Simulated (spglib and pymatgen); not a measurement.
```yaml
crystal:
  lattice:
    - [5.91842, 0.00000, 0.00000]
    - [-2.95921, 5.12550, 0.00000]
    - [0.00000, 0.00000, 15.04776]
  atoms:
    - { symbol: Ba, position: [0.66667, 0.33333, 0.63670] }
    - { symbol: Ba, position: [0.33333, 0.66667, 0.36330] }
    - { symbol: Ba, position: [0.33333, 0.66667, 0.78600] }
    - { symbol: Ba, position: [0.66667, 0.33333, 0.21400] }
    - { symbol: Ba, position: [0.66667, 0.33333, 0.91940] }
    - { symbol: Ba, position: [0.33333, 0.66667, 0.08060] }
    - { symbol: Ru, position: [0.00000, 0.00000, 0.17490] }
    - { symbol: Ru, position: [0.00000, 0.00000, 0.82510] }
    - { symbol: Ru, position: [0.00000, 0.00000, 0.00000] }
    - { symbol: Cl, position: [0.33333, 0.66667, 0.57700] }
    - { symbol: Cl, position: [0.66667, 0.33333, 0.42300] }
    - { symbol: O, position: [0.84080, 0.15920, 0.75950] }
    - { symbol: O, position: [0.15920, 0.84080, 0.24050] }
    - { symbol: O, position: [0.84080, 0.68160, 0.75950] }
    - { symbol: O, position: [0.15920, 0.31840, 0.24050] }
    - { symbol: O, position: [0.31840, 0.15920, 0.75950] }
    - { symbol: O, position: [0.68160, 0.84080, 0.24050] }
    - { symbol: O, position: [0.15470, 0.30940, 0.91700] }
    - { symbol: O, position: [0.84530, 0.69060, 0.08300] }
    - { symbol: O, position: [0.69060, 0.84530, 0.91700] }
    - { symbol: O, position: [0.30940, 0.15470, 0.08300] }
    - { symbol: O, position: [0.15470, 0.84530, 0.91700] }
    - { symbol: O, position: [0.84530, 0.15470, 0.08300] }
```

Compute the reciprocal basis b1, b2, b3 (a_i·b_j = 2π δ_ij).

rows in 1/Å:
```
1.0616  0.6129  0.0000
0.0000  1.2259  0.0000
0.0000  0.0000  0.4175
```

Zone volume 0.5434 Å⁻³.

Reduce the Γ-centred 9×9×3 Monkhorst–Pack mesh by symmetry and time reversal: how many points are left?

31 of 243.

Coordinates from mp-558595 of the Materials Project (computed, not measured). (spglib and pymatgen; tolerance 0.01 Å.)
